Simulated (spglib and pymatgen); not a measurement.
Space group R-3m, hexagonal axes (No. 166); a = b = 8.3996 Å, c = 12.1001 Å, α = β = 90.00°, γ = 120.00°

```tsv
atom	site	symmetry	x	y	z
Pr	6c	3m	0.0000	0.0000	0.3517
Cr	9d	.2/m	0.5000	0.5000	0.5000
Co	18f	.2	0.0000	0.2843	0.0000
Co	18h	.m	0.1591	0.3183	0.1809
Co	6c	3m	0.0000	0.0000	0.0973
```

Question: Decompose the zone-centre vibrations into irreducible representations and say which are IR or Raman active.

Answer: Point group -3m, 19 atoms in the primitive cell, 57 modes. Γ = 5A1g + 3A2g + 8Eg + 3A1u + 8A2u + 11Eu. Acoustic: A2u + Eu. IR active: 7A2u + 10Eu. Raman active: 5A1g + 8Eg. Silent: 3A2g + 3A1u. (Labels as in phonopy's character tables, standard setting.)

Question: Which tensor components does the point group allow?

Answer: 
| Item | Value |
|---|---|
| Point group | -3m |
| Centre of inversion | yes |
| Chiral (Sohncke) group | no |
| Spontaneous polarisation | forbidden |
| Dielectric tensor | 2 independent; non-zero ε11, ε22, ε33 |
| Piezoelectric tensor | all zero |
| Elastic tensor | 6 independent; non-zero C11, C12, C13, C14, C22, C23, C24, C33, C44, C55, C56, C66 |

(Cartesian frame: a along x, b in the xy plane; Voigt indices.)

The structure is the DFT-relaxed one (GGA, GGA+U or r2SCAN) of Materials Project entry mp-1189359. Analysis: spglib and pymatgen, 0.01 Å.
